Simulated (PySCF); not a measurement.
Gas-phase reaction: SnH₂F₂ + SnH₄ ⇌ 2 SnH₃F

Computed with PySCF and rigid-rotor harmonic-oscillator thermochemistry at 1 bar. † marks an energy on the PBE0/def2-TZVP geometry and frequencies. MP2 and CCSD(T) freeze the core. All species are closed-shell singlets. Sn: scalar-relativistic def2 core potential, no spin-orbit coupling. SnH₂F₂, SnH₃F: computed as isolated molecules; such fragments, hydroxides, amides, oligomers or adducts are transient or little studied in the gas. MP2 isn't extrapolated to the basis-set limit; its ΔH°(298 K) is 10.9 kJ in def2-SVP and 9.4 kJ in def2-TZVPP. CCSD(T) isn't extrapolated to the basis-set limit; its ΔH°(298 K) is 10.2 kJ in def2-SVP and 9.2 kJ in def2-TZVPP. The harmonic model lacks anharmonicity and excited electronic states, which grow with temperature; levels with a mode under 35 cm⁻¹ are left out.

ΔH° and ΔS° at 298 K: BLYP/def2-TZVP† 6 kJ, 9 J/K; CCSD(T)/def2-TZVPP† 9 kJ, 9 J/K; HF/def2-TZVP† 3 kJ, 9 J/K; M06-2X/def2-TZVP† 3 kJ, 9 J/K; MP2/def2-TZVPP† 9 kJ, 9 J/K.

Q: With the heat capacities included, give log10 K (1 bar) at 500, 1200, 1800, 2000, 2500 K from BLYP/def2-TZVP†, CCSD(T)/def2-TZVPP†, HF/def2-TZVP†, M06-2X/def2-TZVP†, MP2/def2-TZVPP†.

A: 
```json
[
 {"T (K)": "500", "BLYP/def2-TZVP†": "-0.2", "CCSD(T)/def2-TZVPP†": "-0.5", "HF/def2-TZVP†": "0.1", "M06-2X/def2-TZVP†": "0.2", "MP2/def2-TZVPP†": "-0.5"},
 {"T (K)": "1200", "BLYP/def2-TZVP†": "0.2", "CCSD(T)/def2-TZVPP†": "0.0", "HF/def2-TZVP†": "0.3", "M06-2X/def2-TZVP†": "0.3", "MP2/def2-TZVPP†": "0.0"},
 {"T (K)": "1800", "BLYP/def2-TZVP†": "0.2", "CCSD(T)/def2-TZVPP†": "0.2", "HF/def2-TZVP†": "0.3", "M06-2X/def2-TZVP†": "0.4", "MP2/def2-TZVPP†": "0.2"},
 {"T (K)": "2000", "BLYP/def2-TZVP†": "0.3", "CCSD(T)/def2-TZVPP†": "0.2", "HF/def2-TZVP†": "0.3", "M06-2X/def2-TZVP†": "0.4", "MP2/def2-TZVPP†": "0.2"},
 {"T (K)": "2500", "BLYP/def2-TZVP†": "0.3", "CCSD(T)/def2-TZVPP†": "0.2", "HF/def2-TZVP†": "0.4", "M06-2X/def2-TZVP†": "0.4", "MP2/def2-TZVPP†": "0.2"}
]
```
